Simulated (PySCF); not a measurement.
A small calculation by hand: entropy of an ideal gas

disilene (H4Si2), SMILES [SiH2]=[SiH2].

Coordinates come from a B3LYP-D3(BJ)/def2-TZVP optimisation.

B3LYP-D3(BJ)/def2-TZVP (PySCF) gives the harmonic wavenumbers 293, 347, 455, 528, 570, 611, 917, 956, 2231, 2236, 2251, 2262 cm⁻¹ and the rotational temperatures 3.6699, 0.3065, 0.2862 K. The molar mass is 60.20 g/mol, the symmetry number 2, the spin multiplicity 1.

Q: Work out the entropy at 298.15 K and 1 atm in the rigid-rotor, harmonic-oscillator model.

A: 
Translation (Sackur–Tetrode at 1 atm): S = R[1.5 ln M + 2.5 ln T − 1.16487] = 159.9 J/(mol K).
Rotation: q = (√π/σ) T^1.5/√(θA θB θC) = 8040, S = R[ln q + 3/2] = 87.2 J/(mol K).
Vibration: with u = 1.4388 ν/T, each mode gives R[u/(e^u − 1) − ln(1 − e^−u)]:
```json
[
 {"ν (cm⁻¹)": "293", "modes": "1", "u": "1.41", "S (J/(mol K))": "6.09"},
 {"ν (cm⁻¹)": "347", "modes": "1", "u": "1.67", "S (J/(mol K))": "4.94"},
 {"ν (cm⁻¹)": "455", "modes": "1", "u": "2.20", "S (J/(mol K))": "3.27"},
 {"ν (cm⁻¹)": "528", "modes": "1", "u": "2.55", "S (J/(mol K))": "2.48"},
 {"ν (cm⁻¹)": "570", "modes": "1", "u": "2.75", "S (J/(mol K))": "2.11"},
 {"ν (cm⁻¹)": "611", "modes": "1", "u": "2.95", "S (J/(mol K))": "1.80"},
 {"ν (cm⁻¹)": "917", "modes": "1", "u": "4.43", "S (J/(mol K))": "0.55"},
 {"ν (cm⁻¹)": "956", "modes": "1", "u": "4.61", "S (J/(mol K))": "0.47"}
]
```
The stiffer modes add less than 0.005 each. Sum 21.7 J/(mol K).
Spin: R ln 1 = 0.0 J/(mol K).
Total 268.8 J/(mol K); the program's own thermochemistry gives 268.8. Translation makes up 59 % and vibration 8 %. Anharmonicity, hindered rotation and orbital degeneracy are left out.
